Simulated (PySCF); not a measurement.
Gas-phase reaction: 2 SbF3 + 3 Cl2 = 2 SbCl3 + 3 F2

Energies from PySCF (xtb for GFN2), thermal terms from the rigid-rotor harmonic-oscillator model, ideal gas at 1 bar. † marks an energy on the PBE0/def2-TZVP geometry and frequencies; other levels use their own. CCSD(T) freezes the core. All species are closed-shell singlets. B3LYP is the form with VWN-RPA correlation. Sb: scalar-relativistic def2 core potential, no spin-orbit coupling. CCSD(T) isn't extrapolated to the basis-set limit; its ΔH°(298 K) is 877.0 kJ in def2-SVP and 994.5 kJ in def2-TZVPP. The harmonic model lacks anharmonicity and excited electronic states, which grow with temperature; levels with a mode under 35 cm⁻¹ are left out. Soft modes under 120 cm⁻¹ make the harmonic entropy rough for SbCl3.

```tsv
level	ΔE electronic, kJ	ΔH°(298 K), kJ	ΔS°(298 K), J/K	ΔG°(2000 K), kJ
B3LYP/def2-TZVP†	1020	1020	11	997
CCSD(T)/def2-SVP†	876	877	11	854
GFN2-xTB	850	851	-3	857
PBE/def2-TZVP†	962	962	11	939
PBE0/def2-SVP†	822	823	11	799
LDA/def2-TZVP†	1003	1003	11	980
ωB97X-V/def2-TZVP†	1015	1016	11	992
```
ΔH° is lowest at PBE0/def2-SVP† and highest at B3LYP/def2-TZVP†. No reference value is set beside these.
